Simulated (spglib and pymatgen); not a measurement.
```
CELL_PARAMETERS angstrom
     17.46622     0.00000     0.00000
      0.00000     3.88639     0.00000
      0.00000     0.00000     3.89999
ATOMIC_POSITIONS crystal
  Er 0.86097 0.75000 0.24069
  Er 0.13903 0.25000 0.75931
  Er 0.63903 0.25000 0.74069
  Er 0.36097 0.75000 0.25931
  As 0.50082 0.25000 0.22347
  As 0.49918 0.75000 0.77653
  As 0.99918 0.75000 0.72347
  As 0.00082 0.25000 0.27653
  Se 0.68782 0.75000 0.24207
  Se 0.31218 0.25000 0.75793
  Se 0.81218 0.25000 0.74207
  Se 0.18782 0.75000 0.25793
```

Question: Write the same structure as an XYZ file.

Answer: 
```xyz
12
Lattice="17.4662 0.0000 0.0000 0.0000 3.8864 0.0000 0.0000 0.0000 3.9000" Properties=species:S:1:pos:R:3 pbc="T T T"
Er    15.0379     2.9148     0.9387
Er     2.4283     0.9716     2.9613
Er    11.1614     0.9716     2.8887
Er     6.3048     2.9148     1.0113
As     8.7474     0.9716     0.8715
As     8.7188     2.9148     3.0285
As    17.4519     2.9148     2.8215
As     0.0143     0.9716     1.0785
Se    12.0136     2.9148     0.9441
Se     5.4526     0.9716     2.9559
Se    14.1857     0.9716     2.8941
Se     3.2805     2.9148     1.0059
```

The structure is the DFT-relaxed one (GGA, GGA+U or r2SCAN) of Materials Project entry mp-1102033. Worked out with spglib and pymatgen to 0.01 Å.
